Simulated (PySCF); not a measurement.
ClHOS2W, SMILES [W](=[O])(=[S])([Cl])[SH], multiplicity 1.

Geometry: B3LYP-D3(BJ)/def2-SVP. The multiplicity is an assumed one; no other spin state was optimised. The structure was generated by enumeration; whether it is a known compound was not checked. The def2 effective core potentials stand for the cores of W; spin–orbit coupling is left out. The values are those of a single conformer.

Two levels are set side by side: PBE/def2-TZVP (PySCF) and ωB97X/def2-TZVP (PySCF). Same geometry, gas phase. Differences are taken from unrounded values.

| quantity | ωB97X | PBE | PBE minus ωB97X |
|---|---|---|---|
| orbital gap (eV) | 8.95 | 2.91 | -6.04 |
| highest occupied level (eV) | -10.40 | -6.88 | 3.52 |
| lowest empty level (eV) | -1.45 | -3.97 | -2.52 |
| dipole moment (D) | 2.33 | 2.28 | -0.05 |
| mean polarisability (bohr³) | 93.6 | 96.6 | 2.9 |

Without exact exchange PBE keeps part of each electron's self-repulsion, which lifts occupied levels and narrows the gap. PBE's more diffuse valence density responds more strongly to a field. Differences between two approximate levels are no errors against the true value.

Rough cost on one machine, each run with all the roots and properties that it gave: ωB97X against PBE within a factor of 2.
